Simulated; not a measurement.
Job for the program: R-B3LYP-D3(BJ)/def2-TZVP on C3H8S (SMILES CCCS).

Input for the program:
```yaml
crystal:
  periodic: [false, false, false]
  atoms:
    - {symbol: C, position_ang: [-1.58533762, 0.25144933, 0.43191942]}
    - {symbol: C, position_ang: [-0.40251752, -0.38326744, -0.28888946]}
    - {symbol: C, position_ang: [0.91627993, 0.12950959, 0.26489178]}
    - {symbol: S, position_ang: [2.31046362, -0.65493322, -0.63772508]}
    - {symbol: H, position_ang: [-1.55649520, 0.01813443, 1.49418550]}
    - {symbol: H, position_ang: [-2.52018037, -0.12274107, 0.02275230]}
    - {symbol: H, position_ang: [-1.56775169, 1.33319350, 0.31715764]}
    - {symbol: H, position_ang: [-0.43899487, -1.46908919, -0.17707473]}
    - {symbol: H, position_ang: [-0.45367485, -0.15709316, -1.35616224]}
    - {symbol: H, position_ang: [1.02062667, -0.12209339, 1.32072106]}
    - {symbol: H, position_ang: [1.00134576, 1.20859976, 0.13366972]}
    - {symbol: H, position_ang: [3.27623613, -0.03166916, 0.03437438]}
basis:
  gaussian:
    orbitals: def2-TZVP
hamiltonian:
  xc: b3lyp
  dispersion: d3bj
relax: {f_tol: 0.003, max_steps: 120}
scf: {lower_state_search: off}
```

It printed:

```
WARN dft: RAYON_NUM_THREADS=1 ignored (pool sized by the plan → 1); use --threads N
Functional definition: B3LYP
these checks for a lower state are left out or cut short: stability, starts, cluster_reference, orbital_swaps, neighbouring_geometries, increment
integrals: 0.09 GiB planned
1163 factors; their error is unknown
mean field: 0.83 GiB planned
mean field evaluation 1: about -14068.9236 eV, gradient 6.6e1 eV
mean field evaluation 2: about -14058.3147 eV, gradient 9.0e1 eV
mean field evaluation 4: about -14079.3275 eV, gradient 4.7e0 eV
mean field evaluation 8: about -14079.3798 eV, gradient 5.9e-2 eV
mean field evaluation 16: about -14079.3716 eV, gradient 4.5e-4 eV
mean field -14079.37156524 eV, -517.4073616817 hartree, gradient 2.8e-6 eV, S^2 0.000000; 0 other end points of the search recorded, 0 dependent functions left out
the calculation of the forces begins
reference -14079.37183727 eV, -517.4073716786 hartree; 21, 21 occupied and 157, 157 virtual orbitals, 1163 factors
relax step   1: F+E_penalty+E_count = -14079.77537138 eV  Δ(F+E_penalty+E_count) = +0.000e0 eV  max|allowed force component| = 2.691e-1 eV/Å  Δτ_max = 0.0000 Å  (18 SCF iters, accepted)
these checks for a lower state are left out or cut short: stability, starts, cluster_reference, orbital_swaps, neighbouring_geometries, increment
integrals: 0.09 GiB planned
1163 factors; their error is unknown
mean field: 0.83 GiB planned
mean field -14079.38232501 eV, -517.4077570961 hartree, gradient 3.0e-6 eV, S^2 0.000000; 0 other end points of the search recorded, 0 dependent functions left out
the calculation of the forces begins
reference -14079.38259764 eV, -517.4077671148 hartree; 21, 21 occupied and 157, 157 virtual orbitals, 1163 factors
relax step   2: F+E_penalty+E_count = -14079.78441169 eV  Δ(F+E_penalty+E_count) = -9.040e-3 eV  max|allowed force component| = 1.661e-1 eV/Å  Δτ_max = 0.0451 Å  (20 SCF iters, accepted)
these checks for a lower state are left out or cut short: stability, starts, cluster_reference, orbital_swaps, neighbouring_geometries, increment
integrals: 0.09 GiB planned
1163 factors; their error is unknown
mean field: 0.83 GiB planned
mean field evaluation 32: about -14079.3831 eV, gradient 2.8e-4 eV
mean field -14079.38310738 eV, -517.4077858476 hartree, gradient 3.0e-6 eV, S^2 0.000000; 0 other end points of the search recorded, 0 dependent functions left out
the calculation of the forces begins
reference -14079.38338015 eV, -517.4077958717 hartree; 21, 21 occupied and 157, 157 virtual orbitals, 1163 factors
relax step   3: F+E_penalty+E_count = -14079.78548916 eV  Δ(F+E_penalty+E_count) = -1.077e-3 eV  max|allowed force component| = 4.832e-2 eV/Å  Δτ_max = 0.0082 Å  (21 SCF iters, accepted)
these checks for a lower state are left out or cut short: stability, starts, cluster_reference, orbital_swaps, neighbouring_geometries, increment
integrals: 0.09 GiB planned
1163 factors; their error is unknown
mean field: 0.83 GiB planned
mean field -14079.38321947 eV, -517.4077899669 hartree, gradient 3.0e-6 eV, S^2 0.000000; 0 other end points of the search recorded, 0 dependent functions left out
the calculation of the forces begins
reference -14079.38349225 eV, -517.4077999911 hartree; 21, 21 occupied and 157, 157 virtual orbitals, 1163 factors
relax step   4: F+E_penalty+E_count = -14079.78559726 eV  Δ(F+E_penalty+E_count) = -1.081e-4 eV  max|allowed force component| = 3.687e-2 eV/Å  Δτ_max = 0.0017 Å  (21 SCF iters, accepted)
these checks for a lower state are left out or cut short: stability, starts, cluster_reference, orbital_swaps, neighbouring_geometries, increment
integrals: 0.09 GiB planned
1163 factors; their error is unknown
mean field: 0.83 GiB planned
mean field -14079.38319438 eV, -517.4077890448 hartree, gradient 3.0e-6 eV, S^2 0.000000; 0 other end points of the search recorded, 0 dependent functions left out
the calculation of the forces begins
reference -14079.38346716 eV, -517.4077990691 hartree; 21, 21 occupied and 157, 157 virtual orbitals, 1163 factors
relax step   5: F+E_penalty+E_count = -14079.78564488 eV  Δ(F+E_penalty+E_count) = -4.762e-5 eV  max|allowed force component| = 1.123e-2 eV/Å  Δτ_max = 0.0015 Å  (21 SCF iters, accepted)
these checks for a lower state are left out or cut short: stability, starts, cluster_reference, orbital_swaps, neighbouring_geometries, increment
integrals: 0.09 GiB planned
1163 factors; their error is unknown
mean field: 0.83 GiB planned
mean field -14079.38316788 eV, -517.4077880708 hartree, gradient 3.0e-6 eV, S^2 0.000000; 0 other end points of the search recorded, 0 dependent functions left out
the calculation of the forces begins
reference -14079.38344065 eV, -517.4077980949 hartree; 21, 21 occupied and 157, 157 virtual orbitals, 1163 factors
relax step   6: F+E_penalty+E_count = -14079.78564906 eV  Δ(F+E_penalty+E_count) = -4.177e-6 eV  max|allowed force component| = 5.142e-4 eV/Å  Δτ_max = 0.0008 Å  (21 SCF iters, accepted)
Total energy: -14079.78592182 eV, -517.4225890054 hartree
Atom 0 at    -1.591017     0.248084     0.430202 Å, force     0.000514     0.000013     0.000044 eV/Å
Atom 1 at    -0.396636    -0.377725    -0.285707 Å, force    -0.000189    -0.000230    -0.000285 eV/Å
Atom 2 at     0.929363     0.132746     0.264715 Å, force    -0.000273     0.000036     0.000010 eV/Å
Atom 3 at     2.312395    -0.659513    -0.641111 Å, force    -0.000202    -0.000240    -0.000133 eV/Å
Atom 4 at    -1.574379     0.020775     1.498505 Å, force    -0.000139    -0.000008     0.000059 eV/Å
Atom 5 at    -2.531463    -0.127913     0.024388 Å, force     0.000257     0.000033     0.000051 eV/Å
Atom 6 at    -1.591638     1.334946     0.320888 Å, force    -0.000152    -0.000021     0.000041 eV/Å
Atom 7 at    -0.432319    -1.465964    -0.186382 Å, force     0.000053     0.000120     0.000141 eV/Å
Atom 8 at    -0.449402    -0.160505    -1.355959 Å, force     0.000047     0.000218     0.000124 eV/Å
Atom 9 at     1.015284    -0.104894     1.325395 Å, force    -0.000167     0.000123    -0.000257 eV/Å
Atom 10 at     0.997583     1.214319     0.144541 Å, force    -0.000081    -0.000231    -0.000010 eV/Å
Atom 11 at     3.312230    -0.054355     0.020343 Å, force     0.000332     0.000187     0.000215 eV/Å
Dipole moment:    -0.170614     0.194561     0.219957 e Å
Checks for a lower state left out: stability, starts, cluster_reference, orbital_swaps, neighbouring_geometries, increment
```

Self-consistency was reached.

Cost: roughly 21 core-seconds.
